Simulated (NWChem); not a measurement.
|  | SMILES | formula | geometry optimised at |
|---|---|---|---|
| A | [CH3][Mg][S]C | C2H6MgS | PBE0/def2-SVP |
| B | C[O][Be][Br] | CH3BeBrO | PBE-D3(BJ)/def2-SVP |
| C | OB(P)OC | CH6BO2P | PBE0/def2-SVP |
| D | [OH][Sn]([CH3])([Cl])[Cl] | CH4Cl2OSn | PBE0/def2-SVP |

Rank by dipole moment, lowest first, as NWChem gives it at MN15-L/def2-SVP; def2 core potentials past Kr. Flexible species stand in one conformer each, which need not be the lowest.

C (1.23 D), A (1.68 D), D (2.19 D), B (2.45 D)
